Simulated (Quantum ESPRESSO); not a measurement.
```yaml
crystal:
  lattice:
    - [0.00000, 4.99644, 4.99644]
    - [4.99644, 0.00000, 4.99644]
    - [4.99644, 4.99644, 0.00000]
  atoms:
    - { symbol: Rb, position: [0.25000, 0.25000, 0.25000] }
    - { symbol: Rb, position: [0.75000, 0.75000, 0.75000] }
    - { symbol: Ti, position: [0.00000, 0.00000, 0.00000] }
    - { symbol: Cl, position: [0.76470, 0.76470, 0.23530] }
    - { symbol: Cl, position: [0.23530, 0.23530, 0.76470] }
    - { symbol: Cl, position: [0.23530, 0.76470, 0.76470] }
    - { symbol: Cl, position: [0.76470, 0.23530, 0.23530] }
    - { symbol: Cl, position: [0.76470, 0.23530, 0.76470] }
    - { symbol: Cl, position: [0.23530, 0.76470, 0.23530] }
```
The cell comes from the Materials Project (a computed structure). It is Rb2TiCl6 in Fm-3m; whether this form has been observed was not checked. Stability against distortions was not tested. The run has no spin polarisation.

A lattice sum over point charges, one formal value an element (Rb +1, Ti +4, Cl -1), with no Sternheimer factor, costs far less than a self-consistent run. Taken along the main axis of each site's self-consistent tensor, it gives:

| site | V along that axis, point charges (a.u.) |
|---|---|
| Cl (atoms 4, 5, 6, 7, 8, 9) | 0.066 |

### Question
How do the values of PBE PAW (JTH datasets; density from pw.x of a modified build of Quantum ESPRESSO, gradients reconstructed from it by a script) compare?

### Answer
```csv
site,"Vzz, PAW (a.u.)",PAW over point charges
Cl,0.738,11
```
  Cores are frozen. Against all-electron runs on small test molecules, this scheme's |Vzz| missed by −3 to −9 % on Cl.
